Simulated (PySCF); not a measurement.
Gas-phase reaction: 2 GaF + 4 ClF → 2 GaCl₂ + 3 F₂

Energies from PySCF, thermal terms from the rigid-rotor harmonic-oscillator model, ideal gas at 1 bar. † marks an energy on the PBE0/def2-TZVP geometry and frequencies; other levels use their own. MP2 freezes the core. Open shells (unrestricted): GaCl₂ (multiplicity 2); the rest are closed-shell singlets. Ga: all electrons, no relativistic terms. GaCl₂: computed as isolated molecules; such fragments, hydroxides, amides, oligomers or adducts are transient or little studied in the gas. MP2 isn't extrapolated to the basis-set limit.

PBE/def2-TZVP† gives ΔH°(298 K) = 355 kJ.

Task: What do PBE/def2-SVP, LDA/def2-TZVP†, MP2/def2-TZVPP† give?

Result: PBE/def2-SVP: 257 kJ; LDA/def2-TZVP†: 375 kJ; MP2/def2-TZVPP†: 348 kJ. For scale, ΔH°(298 K) is 355 kJ at this level, 389 kJ at ωB97M-V/def2-TZVP†, and runs from 243 to 497 kJ over the 20 levels computed.
